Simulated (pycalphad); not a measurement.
## Phase fractions of Al-10.01Mn-15.08Mg (wt.%)

Source of the numbers: pycalphad with the COST 507 light-alloy database (1999); pressure 1 atm. The data set is of 1999 and partly superseded. Amounts are mole fractions of atoms. Diffusion is slow at the low end, where real alloys seldom reach equilibrium.

```tsv
T (K)	liquid	AL4MN	AL6MN	fcc	ALMGMN_T	ALMG_BETA	AL12MN
1125	1.000	-	-	-	-	-	-
1075	0.880	0.120	-	-	-	-	-
1025	0.807	0.193	-	-	-	-	-
975	0.774	0.226	-	-	-	-	-
925	0.759	0.241	-	-	-	-	-
875	0.649	-	0.351	-	-	-	-
825	0.645	-	0.355	-	-	-	-
775	0.562	-	0.356	0.082	-	-	-
725	0.148	-	-	0.267	0.585	-	-
675	-	-	0.356	0.299	-	0.344	-
625	-	-	0.356	0.268	-	0.376	-
575	-	-	0.356	0.246	-	0.397	-
475	-	-	0.356	0.219	-	0.424	-
425	-	-	0.126	-	-	0.446	0.428
375	-	-	0.126	-	-	0.446	0.428
```

Database names, with the compositions (at.%) that they take in these runs: AL4MN: Al 80 Mn 20; AL6MN: Al 86 Mn 14; ALMGMN_T: Al 78 Mg 13 Mn 9; ALMG_BETA: Al 61 Mg 39; AL12MN: Al 92 Mn 8.
